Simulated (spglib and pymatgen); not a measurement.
Dy₂Sn₂O₇: a form to analyse

An unreduced description of a crystal follows.

```cif
data_Dy4O14Sn4
_chemical_formula_sum 'Dy4 O14 Sn4'
_space_group_name_H-M_alt 'P 1'
_space_group_IT_number 1
_cell_length_a 12.72948
_cell_length_b 7.34937
_cell_length_c 10.39358
_cell_angle_alpha 90.000
_cell_angle_beta 65.905
_cell_angle_gamma 30.000
loop_
_space_group_symop_operation_xyz
  'x, y, z'
loop_
_atom_site_label
_atom_site_type_symbol
_atom_site_fract_x
_atom_site_fract_y
_atom_site_fract_z
_atom_site_occupancy
Dy1 Dy 0.18700 0.42947 0.60053 1
Dy2 Dy 0.68700 0.92947 0.60053 1
Dy3 Dy 0.68700 0.42947 0.60053 1
Dy4 Dy 0.18700 0.92947 0.10053 1
O1 O 0.26064 0.53219 0.18871 1
O2 O 0.11336 0.75311 0.01235 1
O3 O 0.11336 0.32675 0.01235 1
O4 O 0.26064 0.10583 0.18871 1
O5 O 0.26064 0.03219 0.43871 1
O6 O 0.68700 0.67947 0.47553 1
O7 O 0.26064 0.60583 0.43871 1
O8 O 0.11336 0.82675 0.76235 1
O9 O 0.68700 0.67947 0.18871 1
O10 O 0.68700 0.17947 0.43871 1
O11 O 0.68700 0.17947 0.01235 1
O12 O 0.11336 0.25311 0.76235 1
O13 O 0.68700 0.17947 0.72553 1
O14 O 0.68700 0.67947 0.76235 1
Sn1 Sn 0.68700 0.42947 0.10053 1
Sn2 Sn 0.18700 0.42947 0.10053 1
Sn3 Sn 0.68700 0.92947 0.10053 1
Sn4 Sn 0.18700 0.92947 0.60053 1
```

Task: Find the space group, the conventional cell and the occupied Wyckoff positions.

Result: Cubic, point group m-3m, Pearson symbol cF88; the primitive cell holds 22 atoms. Sites, in one of the equivalent choices of origin:

Space group Fd-3m, origin choice 1 (No. 227); a = b = c = 10.3936 Å, α = β = γ = 90.00°

```json
[
 {"atom": "Dy", "site": "16d", "symmetry": ".-3m", "x": "0.6250", "y": "0.6250", "z": "0.6250"},
 {"atom": "Sn", "site": "16c", "symmetry": ".-3m", "x": "0.1250", "y": "0.1250", "z": "0.1250"},
 {"atom": "O", "site": "8b", "symmetry": "-43m", "x": "0.5000", "y": "0.5000", "z": "0.5000"},
 {"atom": "O", "site": "48f", "symmetry": "2.mm", "x": "0.0000", "y": "0.0000", "z": "0.2132"}
]
```

The structure is the DFT-relaxed one (GGA, GGA+U or r2SCAN) of Materials Project entry mp-20845. Worked out with spglib and pymatgen to 0.01 Å.
